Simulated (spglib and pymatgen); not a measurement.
## Ce6P17Pd6 structure problem

Space group I-43m (No. 217); a = b = c = 10.3214 Å, α = β = γ = 90.00°

```tsv
atom	site	symmetry	x	y	z
Ce	12e	2.mm	0.0000	0.0000	0.2832
P	24g	..m	0.0734	0.2872	0.2872
P	8c	.3m	0.2888	0.2888	0.2888
P	2a	-43m	0.0000	0.0000	0.0000
Pd	12d	-4..	0.0000	0.2500	0.5000
```

Q: List the spots of the zero-order Laue zone for the beam along [112].

A: one of each Friedel pair, out to 0.55 1/Å (kinematic intensities, thin crystal, no double diffraction; above 0.5 % of the strongest):

```tsv
hkl	g (1/Å)	d (Å)	I (%)
2 -2 0	0.274	3.649	6.5
2 2 -2	0.336	2.980	100
3 1 -2	0.363	2.759	1.0
1 3 -2	0.363	2.759	1.0
3 -3 0	0.411	2.433	27
4 0 -2	0.433	2.308	7.4
0 4 -2	0.433	2.308	7.4
5 -1 -2	0.531	1.884	1.1
1 -5 2	0.531	1.884	1.1
4 -4 0	0.548	1.825	67
```

Coordinates from mp-504776 of the Materials Project (computed, not measured). Analysis: spglib and pymatgen, 0.01 Å.
